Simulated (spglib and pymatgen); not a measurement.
**MnCoN2 in R3m**

Space group R3m, hexagonal axes (No. 160); a = b = 2.9948 Å, c = 14.5864 Å, α = β = 90.00°, γ = 120.00°

```tsv
atom	site	symmetry	x	y	z
Mn	3a	3m	0.0000	0.0000	0.1864
Co	3a	3m	0.0000	0.0000	0.6907
N	3a	3m	0.0000	0.0000	0.0662
N	3a	3m	0.0000	0.0000	0.5612
```

The cell is strained by -2 % along [001]; perpendicular directions and fractional coordinates are kept.

Q: Give the symmetry of the changed crystal and its independent sites.

A: Trigonal, point group 3m (order 6, from 6), Pearson symbol hR4. (No energy is implied.) Sites in one of the equivalent settings:

Space group R3m, hexagonal axes (No. 160); a = b = 2.9948 Å, c = 14.2947 Å, α = β = 90.00°, γ = 120.00°

| atom | site | symmetry | x | y | z |
|---|---|---|---|---|---|
| Mn | 3a | 3m | 0.0000 | 0.0000 | 0.1864 |
| Co | 3a | 3m | 0.0000 | 0.0000 | 0.6907 |
| N | 3a | 3m | 0.0000 | 0.0000 | 0.0662 |
| N | 3a | 3m | 0.0000 | 0.0000 | 0.5612 |

The structure is the DFT-relaxed one (GGA, GGA+U or r2SCAN) of Materials Project entry mp-1029367. (spglib and pymatgen; tolerance 0.01 Å.)
